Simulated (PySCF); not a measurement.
Gas-phase reaction: 2 AlCl3 + H2O2 + 6 HCl + Al2O2 → 4 AlCl3.H2O

Energies from PySCF (xtb for GFN2), thermal terms from the rigid-rotor harmonic-oscillator model, ideal gas at 1 bar. † marks an energy on the PBE0/def2-TZVP geometry and frequencies; other levels use their own. MP2 freezes the core. 6-31G* has spherical d functions here. All species are closed-shell singlets. B3LYP is the form with VWN-RPA correlation. Adducts (AlCl3.H2O) have no counterpoise correction, and HF, PBE, BLYP, B3LYP and PBE0 lack dispersion. AlCl3.H2O: computed as isolated molecules; such fragments, hydroxides, amides, oligomers or adducts are transient or little studied in the gas. MP2 isn't extrapolated to the basis-set limit. Strong static correlation: Al2O2. Warning, point group unlike the PBE0 one: H2O2 (GFN2-xTB).

```csv
level,"ΔH°(298 K), kJ"
B3LYP/6-31G*,[?]
GFN2-xTB,[?]
HF/def2-TZVP†,-1652
M06-2X/def2-TZVP†,-1610
MP2/def2-TZVPP†,-1543
PBE/def2-TZVP†,-1391
PBE0/def2-SVP†,[?]
PBE0/def2-TZVP,[?]
r2SCAN/def2-TZVP†,-1538
ωB97M-V/def2-TZVP†,-1575
```

### Question
Complete the blanks.

### Answer

- B3LYP/6-31G*, ΔH°(298 K), kJ: -1485
- GFN2-xTB, ΔH°(298 K), kJ: -1346
- PBE0/def2-SVP†, ΔH°(298 K), kJ: -1645
- PBE0/def2-TZVP, ΔH°(298 K), kJ: -1515
